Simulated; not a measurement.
**Quick settings and what they miss: SrHfN2 (R-3m, 4 atoms in the cell)**

Self-consistent single point.

```
SrHfN2
1.0
    1.68625     0.97356     5.94986
   -1.68625     0.97356     5.94986
    0.00000    -1.94712     5.94986
Sr Hf N
1 1 2
Direct
  0.00000   0.00000   0.00000
  0.50000   0.50000   0.50000
  0.23263   0.23263   0.23263
  0.76737   0.76737   0.76737
```

Method of the run: PBEsol, default PAW files made with PBE (plane waves).

Base settings: basis.ecutwfc = 420 eV; kpoints.mp_grid.grid = 9 9 9; hamiltonian.xc = pbesol; hamiltonian.pseudopotentials = {kind: paw} (the program's default PAW files); scf.occupations.method = fermi_dirac; scf.occupations.width = 0.02 eV.

Tight run (finer mesh or higher cutoff; not a proven limit): basis.ecutwfc: 420 eV → 590 eV; kpoints.mp_grid.grid: 9 9 9 → 13 13 13; scf.convergence.dr2_threshold: default (1e-07 eV) → 1e-09 eV. It gave gap on the k-point mesh 0.28 eV; pressure -7.17 GPa; largest force (vector length) 0.071 eV/Å.

Quick runs, as changes from the base:
- A: the base itself
- B: basis.ecutwfc: 420 eV → 250 eV; kpoints.mp_grid.grid: 9 9 9 → 1 1 1; kpoints.mp_grid.shift: default → 0.5 0.5 0.5
- C: basis.ecutwfc: 420 eV → 210 eV; kpoints.mp_grid.grid: 9 9 9 → 4 4 4; hamiltonian.xc: pbesol → lda; scf.occupations.method: fermi_dirac → methfessel_paxton; scf.occupations.width: 0.02 eV → 0.2 eV [LDA (PW92)]
- D: basis.ecutwfc: 420 eV → 295 eV; kpoints.mp_grid.grid: 9 9 9 → 4 4 4; kpoints.mp_grid.shift: default → 0.5 0.5 0.5
- E: kpoints.mp_grid.grid: 9 9 9 → 4 4 4; hamiltonian.xc: pbesol → lda; scf.convergence.dr2_threshold: default (1e-07 eV) → 0.001 eV [LDA (PW92)]
- F: basis.ecutwfc: 420 eV → 250 eV; kpoints.mp_grid.grid: 9 9 9 → 3 3 3; hamiltonian.xc: pbesol → lda; kpoints.mp_grid.shift: default → 0.5 0.5 0.5 [LDA (PW92)]
- G: kpoints.mp_grid.grid: 9 9 9 → 4 4 4; hamiltonian.xc: pbesol → b3lyp [B3LYP]
- H: kpoints.mp_grid.grid: 9 9 9 → 4 4 4; hamiltonian.xc: pbesol → hse06 [HSE06]

Dashes: energy of C, E, F, G, H, another energy zero; gap of C, left out as unsure on this mesh or at this smearing; count of G, H, another kind of functional, whose work the count does not hold.

Gaps are read on each run's own mesh, which may miss the band edges.

† marks runs with another functional, U, potentials or spin treatment: their distance from the tight run is not a convergence error alone.

The count of work is k-points × plane waves × bands × iterations; it is no time. 

Pressures in the table are the program's without its Pulay estimate, at a fixed set of plane waves; the tight run's value above holds the estimate.

The starting cell comes from a database of computed structures (which also holds hypothetical and non-ambient phases and stackings), without a prior relaxation at this level. Its lattice was rescaled by a random factor within 2.5 % of one. Spin-orbit coupling is off. In the base run, with a pressure of about -7 GPa the cell is away from its equilibrium volume at this level.

```
run  energy less tight (meV/atom)  pressure less tight (GPa)  largest miss in a force vector (eV/Å)  gap on the mesh less tight (eV)  count of work / tight
---  ----------------------------  -------------------------  -------------------------------------  -------------------------------  ---------------------
A                             3.1                      -0.31                                  0.001                            0.031                   0.20
B                          1903.3                     -15.17                                  2.828                            3.016                 0.0012
C†                              –                    -108.33                                  0.558                                –                  0.010
D                           204.9                     -12.45                                  0.005                            0.251                  0.012
E†                              –                      -4.30                                  0.142                           -0.101                  0.023
F†                              –                     -47.29                                  0.376                            0.610                 0.0064
G†                              –                       6.73                                  0.102                            1.415                      –
H†                              –                       2.34                                  0.010                            0.948                      –
```

Among the runs at the tight run's level, the energy misses run from 3.1 to 1903.3 meV/atom.

Keys are those of the program.
